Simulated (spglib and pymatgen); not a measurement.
A powder of CaIn is tetragonal.

Simulated powder pattern, Cu Kα, λ = 1.54184 Å (kinematic, ideal powder, no thermal factors, no anomalous dispersion; the 18 strongest lines at most, above 1 %, up to 2θ = 90°):

```tsv
2θ (°)	I/Imax (%)
16.00	8.6
21.09	20
24.22	20
29.17	9.5
32.33	100
34.52	38
38.27	16
40.81	8.5
42.93	11
45.81	11
49.62	9.7
49.90	8.0
55.72	11
56.22	15
60.48	17
64.35	8.8
69.82	9.0
71.98	6.8
```

Assign Miller indices and find the cell.

Centring I, a = b = 7.348 Å, c = 8.426 Å, α = β = γ = 90.00°. Lines: 16.00° (101), 21.09° (002), 24.22° (200), 29.17° (211), 32.33° (202), 34.52° (220), 38.27° (301), 40.81° (222), 42.93° (004), 45.81° (321), 49.62° (400), 49.90° (204), 55.72° (323), 56.22° (224), 60.48° (422), 64.35° (501)+(431), 69.82° (521), 71.98° (206). The structure behind the pattern has space group I4/mmm (No. 139); the lines alone need not fix it.

Coordinates from mp-21187 of the Materials Project (computed, not measured). Worked out with spglib and pymatgen to 0.01 Å.
